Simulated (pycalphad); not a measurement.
Computed with pycalphad from the COST 507 light-alloy database (1999), at 1 atm. These are 1990s assessments: newer ones move some temperatures and phases. Kinetics are ignored, which matters at the lower temperatures.

# Al-93.4Mn (at.%): equilibrium cooling sequence

```tsv
T (K)	phases above	phases below
1559.9	liquid	bcc + liquid
1553.8	bcc + liquid	bcc
1374.9	bcc	bcc + fcc
1368.0	bcc + fcc	fcc
1327.1	fcc	β-Mn + fcc
1327.0	β-Mn + fcc	β-Mn
819.6	β-Mn	α-Mn + β-Mn
689.4	α-Mn + β-Mn	α-Mn
```

Changes were sought between steps of 40 K, so a narrower field can be missed.
